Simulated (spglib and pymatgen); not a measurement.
Space group C2/c (No. 15); a = 16.172 Å, b = 4.624 Å, c = 9.646 Å, α = 90.00°, β = 94.82°, γ = 90.00°

```tsv
atom	site	symmetry	x	y	z
Be	8f	1	0.2477	0.0454	0.1576
Be	4e	2	0.0000	0.1884	0.2500
H	8f	1	0.4338	0.0974	0.3114
H	8f	1	0.0914	0.3261	0.0958
P	8f	1	0.1556	0.0421	0.3947
O	8f	1	0.1768	0.3641	0.3916
O	8f	1	0.1675	0.0812	0.0438
O	8f	1	0.0461	0.4154	0.1457
O	8f	1	0.2816	0.3812	0.1991
O	8f	1	0.0669	0.0194	0.8322
```

**Question.** How many optical modes are there at Γ, of which symmetry, and which show in IR and Raman spectra?

**Answer.** Point group 2/m, 38 atoms in the primitive cell, 114 modes. Γ = 28Ag + 29Bg + 28Au + 29Bu. Acoustic: Au + 2Bu. IR active: 27Au + 27Bu. Raman active: 28Ag + 29Bg. Silent: none. (Labels as in phonopy's character tables, standard setting.)

**Question.** Can this crystal be polar, piezoelectric or chiral, and how many independent tensor components has it?

**Answer.** Point group: 2/m
Centre of inversion: yes
Chiral (Sohncke) group: no
Spontaneous polarisation: forbidden
Dielectric tensor: 4 independent; non-zero ε11, ε22, ε33, ε13
Piezoelectric tensor: all zero
Elastic tensor: 13 independent; non-zero C11, C12, C13, C15, C22, C23, C25, C33, C35, C44, C46, C55, C66

(Cartesian frame: b along y, a along x; Voigt indices.)

The structure is the DFT-relaxed one (GGA, GGA+U or r2SCAN) of Materials Project entry mp-24674. Worked out with spglib and pymatgen to 0.01 Å.
